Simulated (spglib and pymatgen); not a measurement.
**LaGe3Rh: a form to analyse**

```
CELL_PARAMETERS angstrom
     -2.21610     2.21610     5.05065
      2.21610    -2.21610     5.05065
      2.21610     2.21610    -5.05065
ATOMIC_POSITIONS crystal
  La 0.57868 0.57868 0.00000
  Ge 0.34193 0.84193 0.50000
  Ge 0.84193 0.34193 0.50000
  Ge 0.00038 0.00038 0.00000
  Rh 0.23888 0.23888 0.00000
```

Task: Compute the reciprocal basis b1, b2, b3 (a_i·b_j = 2π δ_ij).

Result: rows in 1/Å:
```
0.0000  1.4176  0.6220
1.4176  0.0000  0.6220
1.4176  1.4176  0.0000
```

Zone volume 2.500 Å⁻³.

Task: How many irreducible k-points remain of a Γ-centred 8×8×8 mesh, with time reversal?

Result: 59 of 512.

Coordinates from mp-13123 of the Materials Project (computed, not measured). By spglib and pymatgen, symprec 0.01 Å.
